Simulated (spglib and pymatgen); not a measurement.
# Mn$_{5}$SiB$_{2}$ in I4/mcm

Space group I4/mcm (No. 140); a = b = 5.5586 Å, c = 10.3294 Å, α = β = γ = 90.00°

```
atom  site  symmetry       x       y       z
----  ----  --------  ------  ------  ------
Mn      4c     4/m..  0.0000  0.0000  0.0000
Mn     16l       ..m  0.3332  0.1668  0.1371
Si      4a       422  0.0000  0.0000  0.2500
B       8h      m.2m  0.1210  0.3790  0.0000
```

The cell is strained by -3 % along [001]; perpendicular directions and fractional coordinates are kept.

Q: Which space group has the crystal after this change?

A: Tetragonal, point group 4/mmm (order 16, from 16), Pearson symbol tI32. Geometry alone; nothing is said of energy. Sites in one of the equivalent settings:

Space group I4/mcm (No. 140); a = b = 5.5586 Å, c = 10.0195 Å, α = β = γ = 90.00°

| atom | site | symmetry | x | y | z |
|---|---|---|---|---|---|
| Mn | 4c | 4/m.. | 0.0000 | 0.0000 | 0.0000 |
| Mn | 16l | ..m | 0.3332 | 0.1668 | 0.1371 |
| Si | 4a | 422 | 0.0000 | 0.0000 | 0.2500 |
| B | 8h | m.2m | 0.1210 | 0.3790 | 0.0000 |

The structure is the DFT-relaxed one (GGA, GGA+U or r2SCAN) of Materials Project entry mp-1189157. Worked out with spglib and pymatgen to 0.01 Å.
